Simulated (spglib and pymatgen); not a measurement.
Simulated powder pattern, Co Kα, λ = 1.79026 Å (kinematic, ideal powder, no thermal factors, no anomalous dispersion; the 14 strongest lines at most, above 1 %, up to 2θ = 90°):

```csv
2θ (°),I/Imax (%)
17.12,58
19.78,36
28.17,33
33.12,32
33.19,16
34.64,100
34.67,87
40.18,16
53.05,15
58.17,26
58.24,79
69.45,32
69.51,25
69.67,17
```

### Question
Pick the candidate that matches the pattern.
A. Na2GaNiF7, Imma (No. 74), a = 7.2317 Å, b = 10.3503 Å, c = 7.5222 Å, α = β = γ = 90.00°
B. Na2CoNiF7, Imma (No. 74), a = 7.3655 Å, b = 10.3870 Å, c = 7.3746 Å, α = β = γ = 90.00°
C. CsCoNiF6, Imma (No. 74), a = 7.3638 Å, b = 7.4065 Å, c = 10.3833 Å, α = β = γ = 90.00°
D. RbCoNiF6, Imma (No. 74), a = 7.3018 Å, b = 7.3756 Å, c = 10.2355 Å, α = β = γ = 90.00°

### Answer
B, Na2CoNiF7, Imma (No. 74), a = 7.3655 Å, b = 10.3870 Å, c = 7.3746 Å, α = β = γ = 90.00°

Other candidates: RbCoNiF6, DFT-relaxed, Materials Project mp-1219591; CsCoNiF6, DFT-relaxed, Materials Project mp-1228915; Na2GaNiF7, DFT-relaxed, Materials Project mp-558993.

The structure is the DFT-relaxed one (GGA, GGA+U or r2SCAN) of Materials Project entry mp-1210483. (spglib and pymatgen; tolerance 0.01 Å.)
